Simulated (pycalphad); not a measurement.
Computed with pycalphad from the COST 507 light-alloy database (1999), at 1 atm. These are 1990s assessments: newer ones move some temperatures and phases. Amounts are mole fractions of atoms. Kinetics are ignored, which matters at the lower temperatures.

### Question
Give the equilibrium state of Al-82.24Ta (wt.%) at 950 K.

### Answer
AL3TA2_L, fraction 0.957, with 81.7 Ta wt.%; SIGMA, fraction 0.043, with 90.7 Ta wt.%.

### Question
Give the equilibrium state of Al-82.24Ta (wt.%) at 1775 K.

### Answer
AL3TA2_H, fraction 0.952, with 81.7 Ta wt.%; SIGMA, fraction 0.048, with 90.1 Ta wt.%.

Database names, with the compositions (at.%) that they take in these runs: AL3TA2_H: Al 60 Ta 40; SIGMA: Ta 57-61 Al 39-43; AL3TA2_L: Al 60 Ta 40.
